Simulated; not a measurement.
Reaction (SMILES): CCOC=O -> CCC(=O)O

Quantity: isomerisation energy (enthalpy at 298 K), in kcal/mol. Terms: non-relativistic; frozen cores in correlated levels; no spin-orbit coupling; LANL2DZ all-electron up to Ne; 6-311+G** with 5d; six Cartesian d functions in 6-31G* and its kin unless marked 5d; dispersion terms only where a functional's name holds one. CBS(X,Y): correlation extrapolated as X^-3; Hartree-Fock from the larger set. The bracket is a focal-point correction in the basis named. First-principles rows: single points at B3LYP-D3(BJ) geometries, with unscaled harmonic terms from B3LYP/6-31G* at its own minima.

Coupled cluster is a level with limits of its own, used here on species with T1 under 0.025 (0.045 for open shells) and stable references: RI-MP2/CBS(aug-cc-pVTZ,aug-cc-pVQZ)+[CCSD(T)-MP2]/aug-cc-pVTZ.

Value to compare with, RI-MP2/CBS(aug-cc-pVTZ,aug-cc-pVQZ)+[CCSD(T)-MP2]/aug-cc-pVTZ: -14.5 kcal/mol.

```tsv
level	program	isomerisation energy (enthalpy at 298 K) (kcal/mol)	difference
PBE/STO-3G	unnamed code	-0.9	13.6
PBE/3-21G	unnamed code	-10.0	4.5
PBE/LANL2DZ	unnamed code	-13.3	1.2
PBE/6-31G*	unnamed code	-9.8	4.7
PBE/def2-SVP	unnamed code	-13.6	0.9
PBE/6-311+G**	unnamed code	-14.3	0.2
PBE/def2-TZVPD	unnamed code	-13.6	0.9
```

Among the 6 habitual levels, PBE/STO-3G lies farthest from RI-MP2/CBS(aug-cc-pVTZ,aug-cc-pVQZ)+[CCSD(T)-MP2]/aug-cc-pVTZ (13.6 kcal/mol) and PBE/6-311+G** nearest (0.2); 6 of 6 lie above it, and their mean absolute difference is 4.2 kcal/mol, the median 2.9. One case shows no general order.

The sets are all those run for this method; left out are runs that failed, that the program found above a lower state of the same kind, or whose <S^2> lies over 0.5 above the pure value.
